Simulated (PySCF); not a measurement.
Gas-phase reaction: BCl2 + H2 → BH2Cl + Cl

Energies from PySCF, thermal terms from the rigid-rotor harmonic-oscillator model, ideal gas at 1 bar. † marks an energy on the PBE0/def2-TZVP geometry and frequencies. Open shells (unrestricted): BCl2 (multiplicity 2), Cl (multiplicity 2, electronic degeneracy 6); the rest are closed-shell singlets. Spin-orbit splitting is ignored; it lowers the true energy and changes the entropy of Cl. B3LYP is the form with VWN-RPA correlation. BH2Cl: computed as isolated molecules; such fragments, hydroxides, amides, oligomers or adducts are transient or little studied in the gas. The harmonic model lacks anharmonicity and excited electronic states, which grow with temperature; levels with a mode under 35 cm⁻¹ are left out.

```tsv
level	ΔE electronic, kJ	ΔH°(298 K), kJ	ΔS°(298 K), J/K	ΔG°(1400 K), kJ
B3LYP/def2-TZVP†	53	66	2	71
HF/def2-TZVP†	1	15	2	20
PBE/def2-TZVP†	86	100	2	104
PBE0/def2-QZVP†	69	83	2	87
r2SCAN/def2-TZVP†	89	102	2	107
LDA/def2-TZVP†	108	122	2	126
ωB97M-V/def2-TZVP†	56	69	2	74
```
ΔH° is lowest at HF/def2-TZVP† and highest at LDA/def2-TZVP†. No reference value is set beside these.
